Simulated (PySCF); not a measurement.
Gas-phase reaction: SiF₄ + 3 SiF₃NH₂ → 2 SiF₄.NH₃ + Si₂N + 5 F

Energies from PySCF (xtb for GFN2), thermal terms from the rigid-rotor harmonic-oscillator model, ideal gas at 1 bar. † marks an energy on the PBE0/def2-TZVP geometry and frequencies; other levels use their own. 6-31G* has spherical d functions here. Open shells (unrestricted): Si₂N (multiplicity 2, electronic degeneracy 4), F (multiplicity 2, electronic degeneracy 6); the rest are closed-shell singlets. GFN2 has no spin-polarisation term. Spin-orbit splitting is ignored; it lowers the true energy and changes the entropy of Si₂N, F. B3LYP is the form with VWN-RPA correlation. Adducts (SiF₄.NH₃) have no counterpoise correction, and HF, PBE, BLYP, B3LYP and PBE0 lack dispersion. SiF₃NH₂, SiF₄.NH₃: computed as isolated molecules; such fragments, hydroxides, amides, oligomers or adducts are transient or little studied in the gas. The harmonic model lacks anharmonicity and excited electronic states, which grow with temperature; levels with a mode under 35 cm⁻¹ are left out. Internal rotation in SiF₃NH₂, SiF₄.NH₃ is treated as a harmonic vibration of one conformer, which makes the entropy rough.

```tsv
level	ΔE electronic, kJ	ΔH°(298 K), kJ	ΔS°(298 K), J/K	ΔG°(2000 K), kJ
B3LYP/6-31G*	2791	2780	478	1802
BLYP/def2-TZVP†	2873	2862	478	1883
GFN2-xTB	2735	2723	492	1715
PBE/def2-SVP	2822	2812	474	1844
PBE0/def2-QZVP†	2905	2894	478	1915
PBE0/def2-TZVP	2885	2873	478	1895
r2SCAN/def2-TZVP†	2945	2933	478	1955
LDA/def2-TZVP†	3317	3306	478	2327
ωB97M-V/def2-TZVP†	2938	2927	478	1948
```
ΔH° is lowest at GFN2-xTB and highest at LDA/def2-TZVP†. No reference value is set beside these.
